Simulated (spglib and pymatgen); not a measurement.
Film: La(GePd)2, I4/mmm (No. 139), a = b = 4.3896 Å, c = 10.1041 Å, α = β = γ = 90.00°.

Substrate: AlN, P6₃mc (No. 186), a = b = 3.1286 Å, c = 5.0170 Å, α = β = 90.00°, γ = 120.00°; face (100).

How well do low-index faces of La(GePd)2 match AlN (100)? Give a small common cell within about 3 % in length and 1 % in angle.

Several could match; the one computed here: lattice matching after Zur and McGill, cells up to 250 Å², about 3 % in length and 1 % in angle, strain as put on the film; geometry alone, chemistry at the interface ignored.

```csv
film face,film meshes,substrate meshes,area (Å²),side 1 (Å),side 2 (Å),angle (°),strain 1 (%),strain 2 (%)
(001),5,6,94.2,6.26,15.37,78.3,+0.8,-2.9
(100),5,14,219.7,10.03,21.90,90.0,-0.7,-0.2
(110),2,4,62.8,5.91,10.64,86.2,-0.3,+0.5
(101),7,11,172.7,5.91,29.21,89.1,-0.3,+2.3
```

AlN: The structure is the DFT-relaxed one (GGA, GGA+U or r2SCAN) of Materials Project entry mp-661.

Structure: Materials Project mp-21033, relaxed with DFT. (spglib and pymatgen; tolerance 0.01 Å.)
